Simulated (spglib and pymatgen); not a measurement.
Space group Pm-3m (No. 221); a = 3.176 Å, b = 3.176 Å, c = 3.176 Å, α = 90.00°, β = 90.00°, γ = 90.00°

```json
[
 {"atom": "Ti", "site": "1b", "symmetry": "m-3m", "x": "0.5000", "y": "0.5000", "z": "0.5000"},
 {"atom": "Pd", "site": "1a", "symmetry": "m-3m", "x": "0.0000", "y": "0.0000", "z": "0.0000"}
]
```

The cell is strained by -2 % along [100]; perpendicular directions and fractional coordinates are kept.

Task: Which space group has the crystal after this change?

Result: Tetragonal, point group 4/mmm (order 16, from 48), Pearson symbol tP2. Sites in one of the equivalent settings:

Space group P4/mmm (No. 123); a = b = 3.1758 Å, c = 3.1123 Å, α = β = γ = 90.00°

```csv
atom,site,symmetry,x,y,z
Ti,1d,4/mmm,0.5000,0.5000,0.5000
Pd,1a,4/mmm,0.0000,0.0000,0.0000
```

Structure: Materials Project mp-11546, relaxed with DFT. By spglib and pymatgen, symprec 0.01 Å.
